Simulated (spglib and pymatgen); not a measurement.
Space group Cmme (No. 67); a = 7.627 Å, b = 11.550 Å, c = 5.466 Å, α = β = γ = 90.00°

| atom | site | symmetry | x | y | z |
|---|---|---|---|---|---|
| Ba | 4g | mm2 | 0.0000 | 0.2500 | 0.4361 |
| Zr | 4a | 222 | 0.2500 | 0.0000 | 0.0000 |
| F | 16o | 1 | 0.3077 | 0.1264 | 0.2482 |
| F | 8m | m.. | 0.0000 | 0.0653 | 0.1580 |

Which reflections appear in the electron diffraction pattern down [011]?

one of each Friedel pair, out to 0.79 1/Å (kinematic intensities, thin crystal, no double diffraction; above 0.5 % of the strongest):

```
hkl     g (1/Å)  d (Å)  I (%)
------  -------  -----  -----
1 1 -1    0.241  4.147    8.1
1 -1 1    0.241  4.147    8.1
3 1 -1    0.442  2.261     29
3 -1 1    0.442  2.261     29
2 2 -2    0.482  2.073     55
2 -2 2    0.482  2.073     55
400       0.524  1.907    100
1 3 -3    0.621  1.610    5.5
1 -3 3    0.621  1.610    5.5
3 3 -3    0.723  1.382     20
3 -3 3    0.723  1.382     20
600       0.787  1.271     12
```

The structure is the DFT-relaxed one (GGA, GGA+U or r2SCAN) of Materials Project entry mp-8232. Analysis: spglib and pymatgen, 0.01 Å.
